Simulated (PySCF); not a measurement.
Gas-phase reaction: 2 AlCl₃.NH₃ = AlH₂Cl + AlCl₂ + 2 NH₂ + 3 Cl

Energies from PySCF (xtb for GFN2), thermal terms from the rigid-rotor harmonic-oscillator model, ideal gas at 1 bar. † marks an energy on the PBE0/def2-TZVP geometry and frequencies; other levels use their own. MP2 and CCSD(T) freeze the core. Open shells (unrestricted): AlCl₂ (multiplicity 2), NH₂ (multiplicity 2), Cl (multiplicity 2, electronic degeneracy 6); the rest are closed-shell singlets. GFN2 has no spin-polarisation term. Spin-orbit splitting is ignored; it lowers the true energy and changes the entropy of Cl. Adducts (AlCl₃.NH₃) have no counterpoise correction, and HF, PBE, BLYP, B3LYP and PBE0 lack dispersion. AlH₂Cl: computed as isolated molecules; such fragments, hydroxides, amides, oligomers or adducts are transient or little studied in the gas. MP2 isn't extrapolated to the basis-set limit; its ΔH°(298 K) is 1965.1 kJ in def2-SVP and 2028.8 kJ in def2-TZVPP. CCSD(T) isn't extrapolated to the basis-set limit. The harmonic model lacks anharmonicity and excited electronic states, which grow with temperature; levels with a mode under 35 cm⁻¹ are left out. Soft modes under 120 cm⁻¹ make the harmonic entropy rough for AlCl₃.NH₃.

| level | ΔE electronic, kJ | ΔH°(298 K), kJ | ΔS°(298 K), J/K | ΔG°(2000 K), kJ |
|---|---|---|---|---|
| CCSD(T)/def2-SVP† | 1948 | 1876 | 693 | 516 |
| GFN2-xTB | 1975 | 1915 | 670 | 615 |
| M06-2X/def2-TZVP† | 2062 | 1991 | 693 | 630 |
| MP2/def2-SVP† | 2036 | 1965 | 693 | 605 |
| PBE0/def2-QZVP† | 1997 | 1926 | 693 | 566 |
| PBE0/def2-SVP† | 2041 | 1970 | 693 | 609 |
| PBE0/def2-TZVP | 1999 | 1928 | 693 | 567 |
| ωB97X-V/def2-TZVP† | 2041 | 1970 | 693 | 610 |
ΔH° is lowest at CCSD(T)/def2-SVP† and highest at M06-2X/def2-TZVP†. No reference value is set beside these.
